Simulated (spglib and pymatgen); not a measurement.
An unreduced description of a crystal follows.

```yaml
crystal:
  lattice:
    - [-11.14717, -6.57734, 0.42250]
    - [-1.27641, 10.08588, -11.41351]
    - [10.33076, -0.78654, -1.85037]
  atoms:
    - { symbol: Cs, position: [0.72334, 0.43983, 0.80799] }
    - { symbol: Cs, position: [0.54788, 0.26437, 0.13253] }
    - { symbol: Cs, position: [0.27767, 0.99416, 0.15777] }
    - { symbol: Cs, position: [0.54788, 0.76437, 0.54701] }
    - { symbol: Cs, position: [0.72334, 0.93983, 0.22247] }
    - { symbol: Cs, position: [0.99355, 0.21004, 0.19723] }
    - { symbol: Cs, position: [0.99355, 0.71004, 0.37365] }
    - { symbol: Cs, position: [0.27767, 0.49416, 0.98135] }
    - { symbol: Mo, position: [0.30962, 0.02611, 0.59860] }
    - { symbol: Mo, position: [0.30962, 0.52611, 0.60442] }
    - { symbol: Mo, position: [0.96160, 0.17809, 0.75640] }
    - { symbol: Mo, position: [0.96160, 0.67809, 0.75058] }
    - { symbol: Se, position: [0.48914, 0.45697, 0.87755] }
    - { symbol: Se, position: [0.48914, 0.95697, 0.68451] }
    - { symbol: Se, position: [0.27476, 0.49125, 0.35300] }
    - { symbol: Se, position: [0.27940, 0.24723, 0.16781] }
    - { symbol: Se, position: [0.78965, 0.50614, 0.54492] }
    - { symbol: Se, position: [0.48157, 0.69806, 0.81008] }
    - { symbol: Se, position: [0.99182, 0.95697, 0.18719] }
    - { symbol: Se, position: [0.99182, 0.45697, 0.38023] }
    - { symbol: Se, position: [0.78208, 0.24723, 0.67049] }
    - { symbol: Se, position: [0.48157, 0.19806, 0.73684] }
    - { symbol: Se, position: [0.78208, 0.74723, 0.47745] }
    - { symbol: Se, position: [0.99646, 0.21295, 0.57470] }
    - { symbol: Se, position: [0.78965, 0.00614, 0.61816] }
    - { symbol: Se, position: [0.27940, 0.74723, 0.97477] }
    - { symbol: Se, position: [0.99646, 0.71295, 0.00200] }
    - { symbol: Se, position: [0.27476, 0.99125, 0.78030] }
```

**Question.** What is the symmetry of this crystal? Give space group, standard cell and sites.

**Answer.** Orthorhombic, point group mmm, Pearson symbol oP28; the primitive cell holds 28 atoms. Sites, in one of the equivalent choices of origin:

Space group Pnma (No. 62); a = 10.5246 Å, b = 7.5453 Å, c = 13.2925 Å, α = β = γ = 90.00°

| atom | site | symmetry | x | y | z |
|---|---|---|---|---|---|
| Cs | 4c | .m. | 0.0428 | 0.2500 | 0.8377 |
| Cs | 4c | .m. | 0.3382 | 0.2500 | 0.1079 |
| Mo | 4c | .m. | 0.2471 | 0.2500 | 0.4240 |
| Se | 4c | .m. | 0.2134 | 0.2500 | 0.5960 |
| Se | 4c | .m. | 0.4636 | 0.2500 | 0.3891 |
| Se | 8d | 1 | 0.1535 | 0.0013 | 0.3549 |

Coordinates from mp-866654 of the Materials Project (computed, not measured). Analysis: spglib and pymatgen, 0.01 Å.
